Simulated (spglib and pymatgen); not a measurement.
# Co(NiS$_{2}$)$_{2}$ in Fd-3m

Space group Fd-3m, origin choice 1 (No. 227); a = b = c = 9.3870 Å, α = β = γ = 90.00°

```tsv
atom	site	symmetry	x	y	z
Co	8a	-43m	0.0000	0.0000	0.0000
Ni	16d	.-3m	0.6250	0.6250	0.6250
S	32e	.3m	0.3809	0.3809	0.3809
```

Question: Decompose the zone-centre vibrations into irreducible representations and say which are IR or Raman active.

Answer: Point group m-3m, 14 atoms in the primitive cell, 42 modes. Γ = A1g + Eg + T1g + 3T2g + 2A2u + 2Eu + 5T1u + 2T2u. Acoustic: T1u. IR active: 4T1u. Raman active: A1g + Eg + 3T2g. Silent: T1g + 2A2u + 2Eu + 2T2u. (Labels as in phonopy's character tables, standard setting.)

The structure is the DFT-relaxed one (GGA, GGA+U or r2SCAN) of Materials Project entry mp-672235. Analysis: spglib and pymatgen, 0.01 Å.
